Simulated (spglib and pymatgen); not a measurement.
Space group P4₂/mnm (No. 136); a = b = 4.5924 Å, c = 8.8581 Å, α = β = γ = 90.00°

```tsv
atom	site	symmetry	x	y	z
Cr	4e	2.mm	0.0000	0.0000	0.1649
W	2b	m.mm	0.0000	0.0000	0.5000
O	4g	m.2m	0.2998	0.2998	0.5000
O	8j	..m	0.3035	0.3035	0.1608
```

In the conventional cell, repeated periodically, the O atom at (0.2998, 0.2998, 0.5000) of the first cell is removed; no atom relaxes.

Which space group has the crystal after this change?

Orthorhombic, point group mm2 (order 4, from 16), Pearson symbol oS34. Geometry alone; nothing is said of energy. Sites in one of the equivalent settings:

Space group Amm2 (No. 38); a = 8.8581 Å, b = c = 6.4947 Å, α = β = γ = 90.00°

```json
[
 {"atom": "Cr", "site": "4c", "symmetry": ".m.", "x": "0.3351", "y": "0.0000", "z": "0.5000"},
 {"atom": "Cr", "site": "4c", "symmetry": ".m.", "x": "0.1649", "y": "0.0000", "z": "0.0000"},
 {"atom": "W", "site": "2b", "symmetry": "mm2", "x": "0.5000", "y": "0.5000", "z": "0.5000"},
 {"atom": "W", "site": "2a", "symmetry": "mm2", "x": "0.0000", "y": "0.0000", "z": "0.5000"},
 {"atom": "O", "site": "4d", "symmetry": "m..", "x": "0.0000", "y": "0.2002", "z": "0.0000"},
 {"atom": "O", "site": "2b", "symmetry": "mm2", "x": "0.5000", "y": "0.5000", "z": "0.2002"},
 {"atom": "O", "site": "4c", "symmetry": ".m.", "x": "0.1608", "y": "0.0000", "z": "0.3035"},
 {"atom": "O", "site": "8f", "symmetry": "1", "x": "0.3392", "y": "0.1965", "z": "0.0000"},
 {"atom": "O", "site": "4c", "symmetry": ".m.", "x": "0.1608", "y": "0.0000", "z": "0.6965"}
]
```

Structure: Materials Project mp-19894, relaxed with DFT. (spglib and pymatgen; tolerance 0.01 Å.)
